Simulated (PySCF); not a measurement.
Gas-phase reaction: SiI4 + Cl2 → SiI2 + 2 ICl

Computed with PySCF (xtb for GFN2) and rigid-rotor harmonic-oscillator thermochemistry at 1 bar. † marks an energy on the PBE0/def2-TZVP geometry and frequencies; other levels use their own. MP2 freezes the core. All species are closed-shell singlets. I: scalar-relativistic def2 core potential, no spin-orbit coupling. MP2 isn't extrapolated to the basis-set limit.

MP2/def2-TZVPP† gives ΔH°(298 K) = 309 kJ.

### Question
What do PBE0/def2-QZVP†, MP2/def2-SVP†, GFN2-xTB give?

### Answer
PBE0/def2-QZVP†: 249 kJ; MP2/def2-SVP†: 285 kJ; GFN2-xTB: 178 kJ. For scale, ΔH°(298 K) is 309 kJ at this level, 256 kJ at ωB97M-V/def2-TZVP†, and runs from 175 to 309 kJ over the 17 levels computed.
